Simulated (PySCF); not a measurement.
Gas-phase reaction: 5 (CH3)2Si + H3SiCCH ⇌ 3 Si2H6 + 4 C3H4 (propyne)

Method: PySCF energies plus ideal-gas RRHO corrections (1 bar). † marks an energy on the PBE0/def2-TZVP geometry and frequencies. MP2 and CCSD(T) freeze the core. All species are closed-shell singlets. (CH3)2Si: computed as isolated molecules; such fragments, hydroxides, amides, oligomers or adducts are transient or little studied in the gas. MP2 isn't extrapolated to the basis-set limit. CCSD(T) isn't extrapolated to the basis-set limit.

HF/def2-TZVP† gives ΔH°(298 K) = -114 kJ.

Task: What do r2SCAN/def2-TZVP†, CCSD(T)/def2-SVP†, MP2/def2-SVP† give?

Result: r2SCAN/def2-TZVP†: -25 kJ; CCSD(T)/def2-SVP†: -47 kJ; MP2/def2-SVP†: -75 kJ. For scale, ΔH°(298 K) is -114 kJ at this level, 56 kJ at ωB97M-V/def2-TZVP†, and runs from -114 to 60 kJ over the 19 levels computed.
